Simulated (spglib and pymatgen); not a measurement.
# Gd2BiO2: a form to analyse

This cell was written in a non-standard basis with a shifted origin.

```cif
data_Bi2Gd4O4
_chemical_formula_sum 'Bi2 Gd4 O4'
_space_group_name_H-M_alt 'P 1'
_space_group_IT_number 1
_cell_length_a 5.53239
_cell_length_b 7.35515
_cell_length_c 13.63031
_cell_angle_alpha 22.092
_cell_angle_beta 90.000
_cell_angle_gamma 90.000
loop_
_space_group_symop_operation_xyz
  'x, y, z'
loop_
_atom_site_label
_atom_site_type_symbol
_atom_site_fract_x
_atom_site_fract_y
_atom_site_fract_z
_atom_site_occupancy
Bi1 Bi 0.18950 0.44111 0.02448 1
Bi2 Bi 0.68950 0.44111 0.52448 1
Gd1 Gd 0.18950 0.44111 0.69085 1
Gd2 Gd 0.68950 0.44111 0.85811 1
Gd3 Gd 0.18950 0.44111 0.35811 1
Gd4 Gd 0.68950 0.44111 0.19085 1
O1 O 0.93950 0.94111 0.52448 1
O2 O 0.93950 0.94111 0.02448 1
O3 O 0.43950 0.94111 0.52448 1
O4 O 0.43950 0.94111 0.02448 1
```

Problem. Determine the space group and list the independent atoms.

Solution. Tetragonal, point group 4/mmm, Pearson symbol tI10; the primitive cell holds 5 atoms. Sites, in one of the equivalent choices of origin:

Space group I4/mmm (No. 139); a = b = 3.9120 Å, c = 13.6303 Å, α = β = γ = 90.00°

```json
[
 {"atom": "Gd", "site": "4e", "symmetry": "4mm", "x": "0.0000", "y": "0.0000", "z": "0.3336"},
 {"atom": "Bi", "site": "2a", "symmetry": "4/mmm", "x": "0.0000", "y": "0.0000", "z": "0.0000"},
 {"atom": "O", "site": "4d", "symmetry": "-4m2", "x": "0.0000", "y": "0.5000", "z": "0.2500"}
]
```

Coordinates from mp-1070662 of the Materials Project (computed, not measured). (spglib and pymatgen; tolerance 0.01 Å.)
